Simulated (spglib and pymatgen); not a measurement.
Space group P-1 (No. 2); a = 8.1456 Å, b = 9.0918 Å, c = 12.3966 Å, α = 78.95°, β = 85.73°, γ = 70.49°

```json
[
 {"atom": "Fe", "site": "2i", "symmetry": "1", "x": "0.2921", "y": "0.0106", "z": "0.6473"},
 {"atom": "Fe", "site": "2i", "symmetry": "1", "x": "0.0221", "y": "0.9631", "z": "0.1286"},
 {"atom": "Fe", "site": "2i", "symmetry": "1", "x": "0.6129", "y": "0.0945", "z": "0.0587"},
 {"atom": "Sb", "site": "2i", "symmetry": "1", "x": "0.1217", "y": "0.8154", "z": "0.4990"},
 {"atom": "Sb", "site": "2i", "symmetry": "1", "x": "0.2438", "y": "0.1657", "z": "0.2572"},
 {"atom": "Sb", "site": "2i", "symmetry": "1", "x": "0.5318", "y": "0.2102", "z": "0.7544"},
 {"atom": "Sb", "site": "2i", "symmetry": "1", "x": "0.1881", "y": "0.2704", "z": "0.9802"},
 {"atom": "Sb", "site": "2i", "symmetry": "1", "x": "0.7884", "y": "0.3213", "z": "0.2018"},
 {"atom": "I", "site": "2i", "symmetry": "1", "x": "0.2808", "y": "0.6392", "z": "0.0755"},
 {"atom": "I", "site": "2i", "symmetry": "1", "x": "0.0980", "y": "0.3250", "z": "0.6843"},
 {"atom": "I", "site": "2i", "symmetry": "1", "x": "0.4889", "y": "0.3048", "z": "0.4198"},
 {"atom": "O", "site": "2i", "symmetry": "1", "x": "0.1477", "y": "0.0611", "z": "0.9826"},
 {"atom": "O", "site": "2i", "symmetry": "1", "x": "0.1402", "y": "0.0289", "z": "0.5202"},
 {"atom": "O", "site": "2i", "symmetry": "1", "x": "0.7793", "y": "0.1050", "z": "0.1959"},
 {"atom": "O", "site": "2i", "symmetry": "1", "x": "0.4398", "y": "0.1405", "z": "0.9054"},
 {"atom": "O", "site": "2i", "symmetry": "1", "x": "0.2147", "y": "0.9538", "z": "0.2303"},
 {"atom": "O", "site": "2i", "symmetry": "1", "x": "0.5082", "y": "0.0258", "z": "0.6980"},
 {"atom": "O", "site": "2i", "symmetry": "1", "x": "0.0327", "y": "0.2702", "z": "0.1352"},
 {"atom": "O", "site": "2i", "symmetry": "1", "x": "0.0699", "y": "0.7602", "z": "0.6579"},
 {"atom": "O", "site": "2i", "symmetry": "1", "x": "0.3630", "y": "0.2016", "z": "0.1054"}
]
```

Q: Which reflections appear in the electron diffraction pattern down [112]?

A: one of each Friedel pair, out to 0.66 1/Å (kinematic intensities, thin crystal, no double diffraction; above 0.5 % of the strongest):

```csv
hkl,g (1/Å),d (Å),I (%)
1 -1 0,0.203,4.932,0.6
0 2 -1,0.264,3.782,4.4
2 0 -1,0.274,3.649,100
1 3 -2,0.402,2.489,3.0
2 -2 0,0.406,2.466,11
3 1 -2,0.415,2.412,0.6
1 -3 1,0.437,2.290,9.2
3 -1 -1,0.448,2.230,3.9
3 3 -3,0.532,1.881,3.5
4 0 -2,0.548,1.825,1.1
2 4 -3,0.562,1.779,11
4 2 -3,0.576,1.737,5.3
3 -3 0,0.608,1.644,1.1
2 -4 1,0.627,1.594,2.3
4 -2 -1,0.640,1.563,3.3
1 5 -3,0.657,1.523,14
```

Structure: Materials Project mp-1199909, relaxed with DFT. (spglib and pymatgen; tolerance 0.01 Å.)
